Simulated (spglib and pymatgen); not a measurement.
Film: Nd2CO5, Cmcm (No. 63), a = 3.9218 Å, b = 7.0495 Å, c = 15.6882 Å, α = β = γ = 90.00°.

Substrate: Pt, Fm-3m (No. 225), a = b = c = 3.9432 Å, α = β = γ = 90.00°; face (111).

Q: Find a small coincidence cell for low-index faces of Nd2CO5 on Pt (111), and its misfit.

A: One answer among several that fit: lattice matching after Zur and McGill, cells up to 250 Å², about 3 % in length and 1 % in angle, strain as put on the film; geometry alone, chemistry at the interface ignored.

```tsv
film face	film meshes	substrate meshes	area (Å²)	side 1 (Å)	side 2 (Å)	angle (°)	strain 1 (%)	strain 2 (%)
(100)	none	–	–	–	–	–	–	–
(010)	none	–	–	–	–	–	–	–
(001)	18	37	249.1	12.15	21.05	76.8	+0.4	-0.2
(110)	none	–	–	–	–	–	–	–
```

Pt: Coordinates from mp-126 of the Materials Project (computed, not measured).

Structure: Materials Project mp-1173626, relaxed with DFT. Worked out with spglib and pymatgen to 0.01 Å.
